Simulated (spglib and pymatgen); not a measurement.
Mg3Au structure problem

```cif
data_Au6Mg18
_chemical_formula_sum 'Mg18 Au6'
_space_group_name_H-M_alt 'P63cm'
_space_group_IT_number 185
_space_group_name_Hall 'P 6c -2'
_cell_length_a 8.02805
_cell_length_b 8.02805
_cell_length_c 8.50931
_cell_angle_alpha 90.000
_cell_angle_beta 90.000
_cell_angle_gamma 120.000
loop_
_atom_site_label
_atom_site_type_symbol
_atom_site_symmetry_multiplicity
_atom_site_Wyckoff_symbol
_atom_site_fract_x
_atom_site_fract_y
_atom_site_fract_z
_atom_site_occupancy
Mg1 Mg 6 c 0.37527 0.37527 0.42593 1
Mg2 Mg 2 a 0.00000 0.00000 0.32445 1
Mg3 Mg 4 b 0.33333 0.66667 0.20616 1
Mg4 Mg 6 c 0.27889 0.27889 0.08274 1
Au1 Au 6 c 0.32851 0.32851 0.75368 1
```

Task: Compute the powder pattern for Cu Kα radiation (λ = 1.54184 Å).

Result: Simulated powder pattern, Cu Kα, λ = 1.54184 Å (kinematic, ideal powder, no thermal factors, no anomalous dispersion; the 30 strongest lines at most, above 1 %, up to 2θ = 90°):

```csv
2θ (°),d (Å),I/Imax (%),hkl
20.88,4.255,38,(0002)
22.15,4.014,26,(1 1 -2 0)
24.52,3.630,100,(1 1 -2 1)
30.62,2.920,11,(1 1 -2 2)
38.86,2.317,46,(3 0 -3 0)
38.88,2.316,60,(1 1 -2 3)
42.49,2.127,5.8,(0004)
44.52,2.035,35,(3 0 -3 2)
45.18,2.007,3.7,(2 2 -4 0)
46.49,1.953,20,(2 2 -4 1)
48.43,1.880,5.3,(1 1 -2 4)
50.26,1.815,3.2,(2 2 -4 2)
56.14,1.638,18,(2 2 -4 3)
58.93,1.567,14,(3 0 -3 4)
58.95,1.567,8.8,(1 1 -2 5)
62.15,1.494,19,(4 1 -5 1)+(3 2 -5 2)
65.30,1.429,3.4,(4 1 -5 2)
70.36,1.338,6.7,(3 3 -6 0)
70.38,1.338,17,(4 1 -5 3)
70.41,1.337,4.2,(1 1 -2 6)
72.87,1.298,5.2,(2 2 -4 5)
74.31,1.276,8.8,(3 3 -6 2)
77.24,1.235,3.1,(4 1 -5 4)
79.18,1.210,8.7,(3 0 -3 6)
83.00,1.163,4.1,(1 1 -2 7)
83.41,1.159,4.1,(6 0 -6 0)
85.79,1.133,5.7,(3 3 -6 4)
85.80,1.132,7.5,(4 1 -5 5)
87.19,1.118,6.3,(6 0 -6 2)
88.59,1.104,8.0,(5 2 -7 1)+(4 3 -7 2)
```

Structure: Materials Project mp-17783, relaxed with DFT. Worked out with spglib and pymatgen to 0.01 Å.
